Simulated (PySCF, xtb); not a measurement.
Si(H)2(vinyl)2 (C₄H₈Si), SMILES [SiH2](C=C)C=C. Other conformers were not sampled.

Harmonic wavenumbers (cm⁻¹) from xtb with GFN2-xTB at its own minimum, in rising order: 33, 38, 146, 280, 296, 435, 485, 528, 591, 688, 696, 752, 775, 919, 919, 1008, 1008, 1029, 1029, 1273, 1277, 1423, 1424, 1667, 1673, 2206, 2214, 3020, 3022, 3067, 3068, 3099, 3100.

### Question
What does ωB97X-D3(BJ)/def2-SVP (PySCF 2.14.0) give at its own minimum? (Estimate from the structure and the level; the computed values follow.)

### Answer
71, 74, 186, 276, 298, 467, 532, 616, 689, 737, 777, 878, 955, 1012, 1012, 1021, 1023, 1054, 1057, 1285, 1287, 1431, 1431, 1709, 1711, 2237, 2237, 3144, 3144, 3168, 3169, 3239, 3239. Paired by order, the mean absolute difference is 60 cm⁻¹ and the zero-point energies are 61.7 and 64.6 kcal/mol.
